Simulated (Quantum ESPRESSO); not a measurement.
## Refining one setting for a sheet of SnSe₂ (3 atoms in the cell)

```
CELL_PARAMETERS angstrom
      3.79759     0.00000     0.00000
     -1.89880     3.28881     0.00000
      0.00000     0.00000    17.09974
ATOMIC_POSITIONS crystal
  Sn 0.00000 0.00000 0.50000
  Se 0.33333 0.66667 0.59064
  Se 0.66667 0.33333 0.40936
```

Computed with revPBE, GBRV 1.5 ultrasoft (PBE) pseudopotentials (plane waves; Quantum ESPRESSO).

The starting cell was generated: these elements placed on a structure prototype, without a prior relaxation; it need not be a known phase or ordering of this composition. Its lattice was rescaled in the plane by a random factor within 2.5 % of one.

Held fixed: ecutwfc = 40 Ry; ecutrho = 200 Ry; occupations = smearing; smearing = cold; degauss = 0.0073499 Ry; input_dft = revpbe; potentials = {Sn: sn_pbe_v1.4.uspp.F.UPF, Se: se_pbe_v1.uspp.F.UPF}; K_POINTS = automatic 7 7 1 0 0 0; mixing_beta = 0.4.

ΔF is the free energy per atom less that of the last row (7.3e-14 Ry).

```csv
conv_thr,ΔF (meV/atom),largest force (eV/Å),gap on the mesh (eV),iterations
0.0073 Ry,7.2,0.851,1.072,3
0.00073 Ry,0.38,0.806,1.055,5
7.3e-05 Ry,0.14,0.824,1.051,6
7.3e-06 Ry,0.00,0.800,1.052,8
7.3e-07 Ry,0.00,0.799,1.052,9
7.3e-08 Ry,0.00,0.800,1.052,10
7.3e-10 Ry,0.00,0.800,1.052,11
1e-10 Ry,0.00,0.800,1.052,12
7.3e-12 Ry,0.00,0.800,1.052,13
7.3e-14 Ry,0.00,0.800,1.052,17
```

Energy within 5 meV/atom of the last row: from conv_thr = 0.00073 Ry on; the one before it is off by 7.2 meV/atom.

Gap on the mesh within 0.01 eV of the last row: from conv_thr = 0.00073 Ry on; the one before it is off by 0.021 eV. The value it settles on is 1.052 eV at this level of theory and with the other settings as held.

Gaps are taken between levels on the mesh.
